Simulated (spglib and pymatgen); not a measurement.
## Ce2CdSb4 in P-4m2

Space group P-4m2 (No. 115); a = 4.3851 Å, b = 4.3851 Å, c = 10.7384 Å, α = 90.00°, β = 90.00°, γ = 90.00°

```
atom  site  symmetry       x       y       z
----  ----  --------  ------  ------  ------
Ce      2g      2mm.  0.0000  0.5000  0.2355
Cd      1c      -4m2  0.5000  0.5000  0.5000
Sb      2g      2mm.  0.5000  0.0000  0.3280
Sb      1b      -4m2  0.5000  0.5000  0.0000
Sb      1a      -4m2  0.0000  0.0000  0.0000
```

Q: List all atoms of the conventional cell.

A: 7 atoms, in fractional coordinates:

| atom | x | y | z |
|---|---|---|---|
| Ce | 0.0000 | 0.5000 | 0.2355 |
| Ce | 0.5000 | 0.0000 | 0.7645 |
| Cd | 0.5000 | 0.5000 | 0.5000 |
| Sb | 0.0000 | 0.5000 | 0.6720 |
| Sb | 0.5000 | 0.0000 | 0.3280 |
| Sb | 0.5000 | 0.5000 | 0.0000 |
| Sb | 0.0000 | 0.0000 | 0.0000 |

The structure is the DFT-relaxed one (GGA, GGA+U or r2SCAN) of Materials Project entry mp-1226843. By spglib and pymatgen, symprec 0.01 Å.
